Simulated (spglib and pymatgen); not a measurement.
# Y2Co3Ge5: one structure

Space group C2/c (No. 15); a = 11.134 Å, b = 11.761 Å, c = 5.757 Å, α = γ = 90.00°, β = 119.12°

```csv
atom,site,symmetry,x,y,z
Y,8f,1,0.2333,0.3608,0.2354
Co,8f,1,0.1014,0.6399,0.1180
Co,4e,2,0.0000,0.0039,0.7500
Ge,8f,1,0.1681,0.0923,0.1704
Ge,4e,2,0.0000,0.2174,0.7500
Ge,4e,2,0.0000,0.4925,0.2500
Ge,4e,2,0.0000,0.2282,0.2500
```

Task: Which lines does a powder of this crystal give with neutron radiation (λ = 1.5401 Å)?

Result: Simulated powder pattern, neutron, λ = 1.5401 Å (kinematic, ideal powder, no thermal factors, coherent scattering alone; the 30 strongest lines at most, above 1 %, up to 2θ = 90°):

```
2θ (°)  I/Imax (%)             hkl
------  ----------  --------------
28.52           11           (310)
34.77           13           (221)
35.32         10.0           (041)
35.61           10        (-2 4 1)
35.64          100  (240)+(-4 2 1)
35.66           59           (002)
35.90           12           (330)
36.81           49        (-4 0 2)
36.92           19           (400)
39.65           10        (-1 3 2)
40.18           12        (-3 3 2)
43.99           89        (-2 4 2)
46.18          9.8           (331)
47.11           10        (-5 3 1)
47.71           11           (350)
51.40           20           (421)
52.47           13        (-6 2 1)
55.44           20           (170)
57.94           15           (242)
59.52           14        (-6 4 2)
64.73           34        (-4 0 4)
65.70           12  (640)+(-3 1 4)
66.15           10           (081)
69.39           10  (223)+(-4 6 3)
70.57           21           (172)
71.64           19        (-5 7 2)
72.07           10        (-8 2 3)
74.54           11           (570)
75.45           27        (-2 4 4)
76.84           21        (-6 4 4)
```

Coordinates from mp-1189611 of the Materials Project (computed, not measured). By spglib and pymatgen, symprec 0.01 Å.
